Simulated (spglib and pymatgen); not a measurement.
Space group P-6 (No. 174); a = b = 8.965 Å, c = 3.670 Å, α = β = 90.00°, γ = 120.00°

| atom | site | symmetry | x | y | z |
|---|---|---|---|---|---|
| Dy | 1a | -6.. | 0.0000 | 0.0000 | 0.0000 |
| Dy | 1d | -6.. | 0.3333 | 0.6667 | 0.5000 |
| Ni | 3k | m.. | 0.2360 | 0.2838 | 0.5000 |
| Ni | 3j | m.. | 0.0998 | 0.3948 | 0.0000 |
| Ni | 3k | m.. | 0.5471 | 0.1207 | 0.5000 |
| Ni | 3j | m.. | 0.3925 | 0.2107 | 0.0000 |
| P | 3k | m.. | 0.2632 | 0.0387 | 0.5000 |
| P | 1e | -6.. | 0.6667 | 0.3333 | 0.0000 |
| P | 3j | m.. | 0.0740 | 0.6295 | 0.0000 |

### Question
Which lines does a powder of this crystal give with Cu Kα radiation (λ = 1.54184 Å)?

### Answer
Simulated powder pattern, Cu Kα, λ = 1.54184 Å (kinematic, ideal powder, no thermal factors, no anomalous dispersion; the 30 strongest lines at most, above 1 %, up to 2θ = 90°):

| 2θ (°) | I/Imax (%) | hkl |
|---|---|---|
| 19.81 | 4.6 | (1 1 -2 0) |
| 26.87 | 11 | (1 0 -1 1) |
| 30.46 | 10 | (1 2 -3 0)+(2 1 -3 0) |
| 31.51 | 2.5 | (1 1 -2 1) |
| 33.61 | 6.0 | (2 0 -2 1) |
| 34.66 | 9.6 | (3 0 -3 0) |
| 39.31 | 100 | (1 2 -3 1)+(2 1 -3 1) |
| 40.24 | 8.0 | (2 2 -4 0) |
| 41.96 | 9.2 | (3 1 -4 0)+(1 3 -4 0) |
| 42.75 | 6.3 | (3 0 -3 1) |
| 46.81 | 9.5 | (4 0 -4 0) |
| 49.05 | 8.9 | (1 3 -4 1)+(3 1 -4 1) |
| 49.68 | 18 | (0002) |
| 51.30 | 3.5 | (2 3 -5 0)+(3 2 -5 0) |
| 54.14 | 15 | (4 1 -5 0)+(1 4 -5 0) |
| 57.52 | 11 | (2 3 -5 1)+(3 2 -5 1) |
| 59.40 | 3.1 | (1 2 -3 2)+(2 1 -3 2) |
| 62.00 | 3.6 | (3 0 -3 2) |
| 62.12 | 2.9 | (3 3 -6 0) |
| 65.24 | 4.2 | (5 0 -5 1) |
| 65.77 | 3.7 | (2 2 -4 2) |
| 67.01 | 4.3 | (3 1 -4 2)+(1 3 -4 2) |
| 68.93 | 8.6 | (4 2 -6 1)+(2 4 -6 1) |
| 70.64 | 5.2 | (4 0 -4 2) |
| 72.52 | 4.6 | (5 1 -6 1)+(1 5 -6 1) |
| 76.53 | 11 | (4 1 -5 2)+(1 4 -5 2) |
| 76.65 | 2.9 | (2 5 -7 0)+(5 2 -7 0) |
| 79.51 | 3.7 | (4 3 -7 1)+(3 4 -7 1) |
| 86.12 | 9.7 | (1 2 -3 3)+(2 1 -3 3) |
| 86.34 | 5.5 | (1 6 -7 1)+(6 1 -7 1) |

Structure: Materials Project mp-864836, relaxed with DFT. (spglib and pymatgen; tolerance 0.01 Å.)
